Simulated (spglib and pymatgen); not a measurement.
## V2Se2O11: a form to analyse

V2Se2O11: monoclinic, a = 15.4353 Å, b = 5.5593 Å, c = 9.7364 Å, α = 90.00°, β = 111.96°, γ = 90.00°.

Give the spacings of the planes (031) and (2 -2 3) and the angle between them.

d(031) = 1.815 Å, d(2 -2 3) = 1.844 Å, angle between normals 120.5°; both lie in the zone [11 2 -6].

Give the spacings of the planes (021) and (332) and the angle between them.

d(021) = 2.657 Å, d(332) = 1.545 Å, angle between normals 21.1°; both lie in the zone [1 3 -6].

Compute d for (230) and (113) and their interplanar angle.

d(230) = 1.794 Å, d(113) = 2.462 Å, angle between normals 56.7°; both lie in the zone [9 -6 -1].

Structure: Materials Project mp-972384, relaxed with DFT. (spglib and pymatgen; tolerance 0.01 Å.)
